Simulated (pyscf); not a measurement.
Structures and frequencies: ωB97X-D3(BJ)/def2-SVP in PySCF.

Estimate by transition-state theory the rate constant of SiH₃• (SMILES [SiH3]) + H₃C–SiH₃ (SMILES C[SiH3]) → H₃Si–CH₂–SiH₃ (SMILES [SiH3]C[SiH3]) + H• (SMILES [H]) (doublet surface; C–H broken, C–Si formed) at 600 K, with ωB97M-D3(BJ)/def2-TZVP energies (ideal gas, 1 atm, RRHO with modes under 100 cm⁻¹ raised to 100, one conformer, R ln 2 for chiral ones without a mode under 150 cm⁻¹; no tunnelling).

The electronic barrier is 41.2 kcal/mol and the thermal terms add +16.9, so ΔG‡ = 58.1 kcal/mol. With k_BT/h = 1.25e+13 s⁻¹ and RT = 1.192 kcal/mol, and a volume of 8.18e-20 cm³ per molecule at 1 atm, k = 6.9e-28 cm³ molecule⁻¹ s⁻¹. Wigner's tunnelling factor for 1314i cm⁻¹ would be 1.41, likely too low at so high a frequency. A shift of 1 kcal/mol in the barrier changes k by a factor 2.3. This is the saddle that the search found; another between the same sides may lie lower. The angle at the attacked C is 179°.
